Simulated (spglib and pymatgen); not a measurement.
Ge(SbTe2)2: one structure

A powder of Ge(SbTe$_{2}$)$_{2}$ is trigonal.

Simulated powder pattern, Ag Kα, λ = 0.560885 Å (kinematic, ideal powder, no thermal factors, no anomalous dispersion; the 18 strongest lines at most, above 1 %, up to 2θ = 30°):

| 2θ (°) | I/Imax (%) |
|---|---|
| 2.31 | 5.4 |
| 10.18 | 100 |
| 11.58 | 3.9 |
| 13.84 | 36 |
| 14.96 | 40 |
| 15.09 | 3.4 |
| 15.73 | 5.1 |
| 16.24 | 5.3 |
| 17.62 | 3.2 |
| 18.12 | 22 |
| 20.43 | 12 |
| 22.15 | 13 |
| 23.40 | 3.3 |
| 23.58 | 20 |
| 23.94 | 6.1 |
| 25.42 | 12 |
| 25.61 | 3.7 |
| 26.06 | 7.8 |

Problem. Assign Miller indices and find the cell.

Solution. Centring R, a = b = 4.309 Å, c = 41.691 Å, α = β = 90.00°, γ = 120.00°. Lines: 2.31° (0003), 10.18° (1 0 -1 7), 11.58° (1 0 -1 10)+(0 0 0 15), 13.84° (0 1 -1 14), 14.96° (1 1 -2 0), 15.09° (1 0 -1 16), 15.73° (0 1 -1 17), 16.24° (0 0 0 21), 17.62° (1 1 -2 12), 18.12° (0 2 -2 7), 20.43° (2 0 -2 14), 22.15° (1 1 -2 21), 23.40° (1 0 -1 28), 23.58° (2 1 -3 7), 23.94° (1 1 -2 24), 25.42° (1 2 -3 14), 25.61° (1 0 -1 31), 26.06° (3 0 -3 0). The structure behind the pattern has space group R3m, hexagonal axes (No. 160); the lines alone need not fix it.

The structure is the DFT-relaxed one (GGA, GGA+U or r2SCAN) of Materials Project entry mp-1224350. Worked out with spglib and pymatgen to 0.01 Å.
